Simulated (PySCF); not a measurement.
Gas-phase reaction: Ge(OH)₄ + Ge₃H₈ + 4 HCl = 4 GeH₃Cl + 4 OH

Energies from PySCF, thermal terms from the rigid-rotor harmonic-oscillator model, ideal gas at 1 bar. † marks an energy on the PBE0/def2-TZVP geometry and frequencies; other levels use their own. MP2 freezes the core. 6-31G* has spherical d functions here. Open shells (unrestricted): OH (multiplicity 2); the rest are closed-shell singlets. Spin-orbit splitting is ignored; it lowers the true energy and changes the entropy of OH. B3LYP is the form with VWN-RPA correlation. Ge: all electrons, no relativistic terms. Ge(OH)₄: computed as isolated molecules; such fragments, hydroxides, amides, oligomers or adducts are transient or little studied in the gas. MP2 isn't extrapolated to the basis-set limit.

| level | ΔH°(298 K), kJ |
|---|---|
| B3LYP/6-31G* | 919 |
| BLYP/def2-TZVP† | … |
| HF/def2-TZVP† | … |
| M06-2X/def2-TZVP† | 1053 |
| MP2/def2-SVP† | … |
| PBE/def2-SVP | … |
| PBE0/def2-QZVP† | 1008 |
| r2SCAN/def2-TZVP† | 1002 |
| ωB97M-V/def2-TZVP† | 1028 |

### Question
Some entries are withheld; supply them.

### Answer

- BLYP/def2-TZVP†, ΔH°(298 K), kJ: 992
- HF/def2-TZVP†, ΔH°(298 K), kJ: 565
- MP2/def2-SVP†, ΔH°(298 K), kJ: 1077
- PBE/def2-SVP, ΔH°(298 K), kJ: 1071
